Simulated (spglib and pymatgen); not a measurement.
## Ho4Ge6Ir7: one structure

Consider the following.

```
Ho4Ge6Ir7
1.0
   -4.19716     4.19716     4.19716
    4.19716    -4.19716     4.19716
    4.19716     4.19716    -4.19716
Ho Ge Ir
4 6 7
Direct
  0.00000   0.00000   0.50000
  0.00000   0.50000   0.00000
  0.50000   0.50000   0.50000
  0.50000   0.00000   0.00000
  0.68250   0.68250   0.00000
  0.31750   0.31750   0.00000
  0.00000   0.68250   0.68250
  0.00000   0.31750   0.31750
  0.68250   0.00000   0.68250
  0.31750   0.00000   0.31750
  0.75000   0.25000   0.50000
  0.25000   0.75000   0.50000
  0.50000   0.75000   0.25000
  0.50000   0.25000   0.75000
  0.25000   0.50000   0.75000
  0.75000   0.50000   0.25000
  0.00000   0.00000   0.00000
```

Question: Find the space group, the conventional cell and the occupied Wyckoff positions.

Answer: Cubic, point group m-3m, Pearson symbol cI34; the primitive cell holds 17 atoms. Sites, in one of the equivalent choices of origin:

Space group Im-3m (No. 229); a = b = c = 8.394 Å, α = β = γ = 90.00°

| atom | site | symmetry | x | y | z |
|---|---|---|---|---|---|
| Ho | 8c | .-3m | 0.2500 | 0.2500 | 0.2500 |
| Ge | 12e | 4m.m | 0.0000 | 0.0000 | 0.3175 |
| Ir | 12d | -4m.2 | 0.0000 | 0.2500 | 0.5000 |
| Ir | 2a | m-3m | 0.0000 | 0.0000 | 0.0000 |

The structure is the DFT-relaxed one (GGA, GGA+U or r2SCAN) of Materials Project entry mp-1189529. Worked out with spglib and pymatgen to 0.01 Å.
